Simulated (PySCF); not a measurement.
C2Br2ClF, SMILES FC(=C(Br)Br)Cl.

Geometry optimised at PBE-D3(BJ)/def2-SVP. This is a generated structure with no PubChem entry under its InChIKey; it may be hypothetical.

Computed with PBE/def2-TZVP in PySCF.

Symmetry labels are those of the subgroup Cs that the program uses (full group Cs).

Q: List the valence orbital energies around the gap with their symmetry. (The exact figures need the calculation; the answer reports its results.)

A: 
```csv
orbital,symmetry,energy (eV)
HOMO−7,A',-10.27
HOMO−6,A",-9.63
HOMO−5,A",-8.80
HOMO−4,A',-8.65
HOMO−3,A',-7.97
HOMO−2,A",-7.65
HOMO−1,A',-7.20
HOMO,A",-6.08
LUMO,A',-2.11
LUMO+1,A",-1.76
LUMO+2,A',-1.69
LUMO+3,A',-0.29
```
